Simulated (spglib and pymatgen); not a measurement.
Nd(NiSb)₂ in P4/nmm

Space group P4/nmm, origin choice 1 (No. 129); a = b = 4.4596 Å, c = 9.9267 Å, α = β = γ = 90.00°

```tsv
atom	site	symmetry	x	y	z
Nd	2c	4mm	0.5000	0.0000	0.2382
Ni	2c	4mm	0.0000	0.5000	0.3775
Ni	2a	-4m2	0.0000	0.0000	0.0000
Sb	2c	4mm	0.0000	0.5000	0.1258
Sb	2b	-4m2	0.5000	0.5000	0.5000
```

Q: Decompose the zone-centre vibrations into irreducible representations and say which are IR or Raman active.

A: Point group 4/mmm, 10 atoms in the primitive cell, 30 modes. Γ = 3A1g + 2B1g + 5Eg + 5A2u + 5Eu. Acoustic: A2u + Eu. IR active: 4A2u + 4Eu. Raman active: 3A1g + 2B1g + 5Eg. Silent: none. (Labels as in phonopy's character tables, standard setting.)

Q: Can this crystal be polar, piezoelectric or chiral, and how many independent tensor components has it?

A: 
| Property | Value |
|---|---|
| Point group | 4/mmm |
| Centre of inversion | yes |
| Chiral (Sohncke) group | no |
| Spontaneous polarisation | forbidden |
| Dielectric tensor | 2 independent; non-zero ε11, ε22, ε33 |
| Piezoelectric tensor | all zero |
| Elastic tensor | 6 independent; non-zero C11, C12, C13, C22, C23, C33, C44, C55, C66 |

(Cartesian frame: a along x, b in the xy plane; Voigt indices.)

Coordinates from mp-976380 of the Materials Project (computed, not measured). By spglib and pymatgen, symprec 0.01 Å.
